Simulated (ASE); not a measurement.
GaN (wurtzite), cell Ga48N48, started from the crystal [in the run: it stayed crystalline; mean temperature 985 K (target 1000 K); density 5.82 g/cm³, volume +5 % from the start crystal's]. 

Q: Sketch as numbers the mass-weighted velocity spectrum (vibrational or phonon density of states, unit area over THz) that the machine-learned potential CHGNet 0.3.0 (ASE) gives.

A: 
```
f (THz)  total     Ga      N
-------  -----  -----  -----
0.5      0.000  0.000  0.000
1.8      0.007  0.006  0.001
3.0      0.066  0.060  0.006
4.3       0.13   0.12  0.009
5.6      0.071  0.066  0.005
6.9      0.066  0.063  0.003
8.2      0.020  0.018  0.002
9.5      0.007  0.003  0.005
10.8     0.009  0.001  0.007
12.0     0.025  0.003  0.022
13.3      0.13  0.013   0.12
14.6     0.080  0.005  0.076
15.9     0.071  0.002  0.069
17.2     0.055  0.004  0.052
18.5     0.013  0.001  0.012
19.7     0.006  0.001  0.006
21.0     0.004  0.000  0.003
22.3     0.002  0.000  0.001
23.6     0.001  0.000  0.001
24.9     0.001  0.000  0.001
26.2     0.002  0.000  0.001
27.4     0.002  0.000  0.002
28.7     0.001  0.000  0.001
30.0     0.001  0.000  0.001
31.3     0.001  0.000  0.001
```
Each row is the mean over a bin 1.3 THz wide; the run resolves 0.9 THz. So small a cell holds few wavevectors, so the spectrum is spikier than the bulk's.
